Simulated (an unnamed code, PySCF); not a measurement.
Scan of H₆ (cation, charge +1), lowest doublet found (which spin is the ground state isn't settled by this scan): linear chain of 6 equally spaced H atoms, symmetric stretch. Scanned: H-H spacing.

Cartesian coordinates as functions of the variables (Å; names that start with a are angles):
```
H  0  0  -2.5*r
H  0  0  -1.5*r
H  0  0  -0.5*r
H  0  0  0.5*r
H  0  0  1.5*r
H  0  0  2.5*r
```

Levels: CCSD/cc-pVTZ = unnamed code with CCSD on UHF/cc-pVTZ, frozen core; UHF/def2-SVP (PySCF); UKS-BP86/6-31G* = unrestricted BP86/6-31G*, spherical d run with PySCF 2.14.0; NEVPT2/cc-pVTZ = SC NEVPT2 on CASSCF(5,6)/cc-pVTZ, frozen core in the unnamed code; UKS-B3LYP/LANL2DZ = unrestricted B3LYP/LANL2DZ (PySCF 2.14.0); FCI/cc-pVTZ = full CI/cc-pVTZ, frozen core (unnamed code).

Energies in eV, each method relative to its own lowest point.

```csv
r / Å,CCSD/cc-pVTZ,UHF,UKS-BP86/6-31G*,NEVPT2/cc-pVTZ,UKS-B3LYP/LANL2DZ,FCI/cc-pVTZ
0.63,5.870,6.772,6.224,5.950,6.109,5.890
0.70,2.718,3.216,2.960,2.778,2.871,2.733
0.77,0.994,1.241,1.145,1.032,1.083,1.004
0.84,0.194,0.284,0.262,0.212,0.232,0.199
0.90,0.000,0.000,0.000,0.000,0.000,0.000
0.96,0.115,0.051,0.049,0.097,0.081,0.110
1.03,0.513,0.396,0.373,0.476,0.445,0.502
1.12,1.289,1.118,1.058,1.228,1.182,1.271
1.23,2.458,2.221,2.111,2.368,2.301,2.428
1.35,3.837,3.513,3.360,3.717,3.621,3.795
1.53,5.871,5.362,5.203,5.703,5.562,5.808
1.71,7.689,6.906,6.865,7.475,7.299,7.607
1.98,—,8.512,8.884,9.574,9.376,9.753
2.25,—,9.451,—,11.016,—,11.243
2.61,—,—,—,12.177,—,12.450
3.06,—,—,—,—,—,13.211
```

Dashes: no converged value, or the column stops at the first point that the program doubted or that broke a chosen test of continuity, which isn't proof of a fault.

The unrestricted determinant behind CCSD/cc-pVTZ, UHF is spin-contaminated on part of the scan (<S²> up to 2.7, against 0.75 for the pure state). The T1 diagnostic of CCSD/cc-pVTZ reaches 0.15.
